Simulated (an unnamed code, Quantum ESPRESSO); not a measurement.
# SiC(10-10), H on both faces: the vacuum level over the valence top of the mesh at a withheld member of a series

Method. Quantum ESPRESSO 7.5, PBE, GBRV ultrasoft. All atoms relax in a periodic cell with 16 Å of vacuum in the starting cell; runs with a sawtooth field of 0 and 0.1 V/Å and a dipole correction follow on the relaxed atoms, and bands along a path. Fermi-Dirac smearing of 0.002 Ry. The slabs take the lattice constants of the bulk relaxed by the same program. The series steps the number of layers.

```
number of layers  vacuum level over the valence top of the mesh (eV)
        2 layers                                              5.0831
        3 layers                                              4.9988
        5 layers                                              4.9438
        6 layers                                              4.9349
        7 layers                                              4.9286
```

To predict: What is the vacuum level over the valence top of the mesh at 4 layers?

**Worked estimate.** The rows at 3 layers and 5 layers give a slope of (4.9438 − (4.9988))/(5 − (3)) = −0.0275, so a straight line gives 4.9713 eV. A parabola through these and the row at 2 layers gives 4.9524 eV.

**The withheld run.** 4.9617 eV. The line misses by +0.0096 and the parabola by −0.0093 eV.

**Limits.** Semilocal gaps are too small; no spin-orbit coupling; every broken bond is capped, which crowds large atoms; the ions are held in the field.

Wall times in the study that this comes from, which may hold more runs than are used here (PBE, 12 to 32 atoms), all on 4 MPI ranks of Arm Neoverse V1, shared host:

| program | run | k-mesh | cutoff | runs | wall time |
| --- | --- | --- | --- | --- | --- |
| Quantum ESPRESSO's pw.x | relaxation of atoms | 8×4×1 | 40 Ry | 6 | 3.9 to 33 min each |
| Quantum ESPRESSO's pw.x | SCF | 8×4×1 | 40 Ry | 12 | 30 s to 4.1 min each |
| Quantum ESPRESSO's pp.x | post-processing | – | – | 12 | 1 to 1.2 s each |
| Quantum ESPRESSO's pw.x | bands at fixed density | – | 40 Ry | 6 | 53 s to 7 min each |

Each time is that of one step. Some steps read the files of earlier runs, which need not all be listed here.

[Logs are printed without paths, hosts, clocks, repeated set-up lines and the standing remarks that a program may print on its own settings, such as how far it seeks lower states.]
